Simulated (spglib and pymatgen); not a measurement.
```cif
data_La4Ni4Sn8
_chemical_formula_sum 'La4 Ni4 Sn8'
_space_group_name_H-M_alt 'Cmcm'
_space_group_IT_number 63
_space_group_name_Hall '-C 2c 2'
_cell_length_a 4.53270
_cell_length_b 18.28107
_cell_length_c 4.55083
_cell_angle_alpha 90.000
_cell_angle_beta 90.000
_cell_angle_gamma 90.000
loop_
_space_group_symop_operation_xyz
  'x, y, z'
  '-x, -y, -z'
  '-x, -y, z+1/2'
  'x, y, -z+1/2'
  'x, -y, -z'
  '-x, y, z'
  '-x, y, -z+1/2'
  'x, -y, z+1/2'
  'x+1/2, y+1/2, z'
  '-x+1/2, -y+1/2, -z'
  '-x+1/2, -y+1/2, z+1/2'
  'x+1/2, y+1/2, -z+1/2'
  'x+1/2, -y+1/2, -z'
  '-x+1/2, y+1/2, z'
  '-x+1/2, y+1/2, -z+1/2'
  'x+1/2, -y+1/2, z+1/2'
loop_
_atom_site_label
_atom_site_type_symbol
_atom_site_symmetry_multiplicity
_atom_site_Wyckoff_symbol
_atom_site_fract_x
_atom_site_fract_y
_atom_site_fract_z
_atom_site_occupancy
La1 La 4 c 0.00000 0.10975 0.75000 1
Ni1 Ni 4 c 0.00000 0.68295 0.25000 1
Sn1 Sn 4 c 0.00000 0.54715 0.25000 1
Sn2 Sn 4 c 0.00000 0.25057 0.25000 1
```

Question: What layers does a cut along (100) meet, and what is the surface unit cell?

Answer: Surface mesh 4.551 Å × 18.281 Å, angle 90.0°, area 83.19 Å². The stacking repeats (up to a lateral shift) every 2.266 Å. Layers (atoms within 0.1 Å grouped), per mesh:

```csv
layer,height (Å),atoms,gap to next (Å)
1,0.00,La2 Ni2 Sn4,2.27
```

Coordinates from mp-1084757 of the Materials Project (computed, not measured). By spglib and pymatgen, symprec 0.01 Å.
